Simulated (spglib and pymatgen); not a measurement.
Total pair distribution g(r) of the ideal crystal, all pairs weighted alike, broadened by a Gaussian of σ = 0.08 Å:

```json
[
 {"r (Å)": "2.1", "g(r)": "0.00"},
 {"r (Å)": "2.2", "g(r)": "0.13"},
 {"r (Å)": "2.3", "g(r)": "1.21"},
 {"r (Å)": "2.4", "g(r)": "3.01"},
 {"r (Å)": "2.5", "g(r)": "2.06"},
 {"r (Å)": "2.6", "g(r)": "0.97"},
 {"r (Å)": "2.7", "g(r)": "0.99"},
 {"r (Å)": "2.8", "g(r)": "0.62"},
 {"r (Å)": "2.9", "g(r)": "0.91"},
 {"r (Å)": "3.0", "g(r)": "1.17"},
 {"r (Å)": "3.1", "g(r)": "2.17"},
 {"r (Å)": "3.2", "g(r)": "2.91"},
 {"r (Å)": "3.3", "g(r)": "1.93"},
 {"r (Å)": "3.4", "g(r)": "1.09"},
 {"r (Å)": "3.5", "g(r)": "0.59"},
 {"r (Å)": "3.6", "g(r)": "0.32"},
 {"r (Å)": "3.7", "g(r)": "0.50"},
 {"r (Å)": "3.8", "g(r)": "0.67"},
 {"r (Å)": "3.9", "g(r)": "0.58"},
 {"r (Å)": "4.0", "g(r)": "0.67"},
 {"r (Å)": "4.1", "g(r)": "0.63"},
 {"r (Å)": "4.2", "g(r)": "0.81"},
 {"r (Å)": "4.3", "g(r)": "1.19"},
 {"r (Å)": "4.4", "g(r)": "1.47"},
 {"r (Å)": "4.5", "g(r)": "0.96"},
 {"r (Å)": "4.6", "g(r)": "0.61"},
 {"r (Å)": "4.7", "g(r)": "0.76"},
 {"r (Å)": "4.8", "g(r)": "0.76"},
 {"r (Å)": "4.9", "g(r)": "0.90"},
 {"r (Å)": "5.0", "g(r)": "0.76"},
 {"r (Å)": "5.1", "g(r)": "0.82"},
 {"r (Å)": "5.2", "g(r)": "1.41"},
 {"r (Å)": "5.3", "g(r)": "1.51"},
 {"r (Å)": "5.4", "g(r)": "1.02"},
 {"r (Å)": "5.5", "g(r)": "0.85"},
 {"r (Å)": "5.6", "g(r)": "1.14"},
 {"r (Å)": "5.7", "g(r)": "1.08"},
 {"r (Å)": "5.8", "g(r)": "1.04"},
 {"r (Å)": "5.9", "g(r)": "1.34"},
 {"r (Å)": "6.0", "g(r)": "1.33"}
]
```

Task: To which candidate does the pair distribution belong?
A. Pr2Ge5Ru3, Ibam (No. 72), a = 10.0103 Å, b = 12.5585 Å, c = 5.8992 Å, α = β = γ = 90.00°
B. Pr3CoGe2, Pnma (No. 62), a = 12.0107 Å, b = 4.2735 Å, c = 11.6946 Å, α = β = γ = 90.00°
C. Pr2Co3Ge5, C2/c (No. 15), a = 11.3749 Å, b = 11.9768 Å, c = 5.8965 Å, α = γ = 90.00°, β = 120.31°
D. Pr3Co11B4, P6/mmm (No. 191), a = b = 5.1550 Å, c = 9.7339 Å, α = β = 90.00°, γ = 120.00°

Result: C, Pr2Co3Ge5, C2/c (No. 15), a = 11.3749 Å, b = 11.9768 Å, c = 5.8965 Å, α = γ = 90.00°, β = 120.31°

Other candidates: Pr2Ge5Ru3, DFT-relaxed, Materials Project mp-1188586; Pr3CoGe2, DFT-relaxed, Materials Project mp-1191367; Pr3Co11B4, DFT-relaxed, Materials Project mp-5457.

Structure: Materials Project mp-1190002, relaxed with DFT. (spglib and pymatgen; tolerance 0.01 Å.)
